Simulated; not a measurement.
## Pairs of forms: r2SCAN from PBE

Each row is the energy of the first form less that of the second, per atom. Values in meV/atom. Rows that turn metallic or change their spin order or moment between the two levels are left out.

All numbers come from an electronic-structure code, plane waves with PAW, the program's default PAW set, cutoff 420 eV, 500 eV for r2SCAN. The structures are at rest with PBE; other levels are single points on them. Neutral cells; Fermi-Dirac smearing of at most 0.10 eV in the solids, energies taken to zero width. The lattices are those relaxed with PBE, so at other levels the solids can be strained, which adds to the spread. A dispersion term (D3(BJ), or D4 for r2SCAN) was computed beside these levels and is taken off wherever the name lacks it. No zero-point or thermal terms. The runs are scalar-relativistic, without spin-orbit coupling. No Hubbard U is applied. † marks rows with a model cell or a structure that isn't matched here to a measured phase.
- No phonons were computed, so the higher form may be unstable once its symmetry is let go (row 1; row 2; row 3; row 5; row 7; row 8).

```tsv
system	spin state with PBE	PBE	r2SCAN
1. Be (diamond) less Be (hcp) †	solids without spin	1637	1717
2. Ca (diamond) less Ca (fcc) †	solids without spin	1047	1139
3. Pd (diamond) less Pd (fcc) †	solids without spin	1141	(withheld)
4. LiF (rock salt) less LiF (zinc blende) †	solids without spin	-4	-42
5. WC (P-6m2) less WC (rock salt) †	solids without spin	-450	-496
6. LiH (P6₃/mmc) less LiH (wurtzite) †	solids without spin	-5	-7
7. RuTe (rock salt) less RuTe (Pmma) †	solids without spin	148	73
8. C (I4/mmm) less C (diamond) †	solids without spin	196	216
```

Problem. What does a linear fit of the r2SCAN value to the PBE value predict for the withheld row, and how well does it hold? Take the line through the origin.

Solution. With x = the PBE value and y = the r2SCAN value, the seven complete rows give Σx = 2569, Σy = 2600, Σx² = 4038839, Σxy = 4279805. A row's sign hangs on the direction in which it is written, so the line goes through the origin, with slope b = Σxy/Σx² = 1.060. The fitted rows themselves scatter about the line by 38 meV/atom (root mean square; median size 19), most for row 7 (-84). For row 3, x = 1141 gives y = (1.060) × (1141) = 1209 meV/atom. The run itself gives 1211 meV/atom, so the line misses by 2 meV/atom.
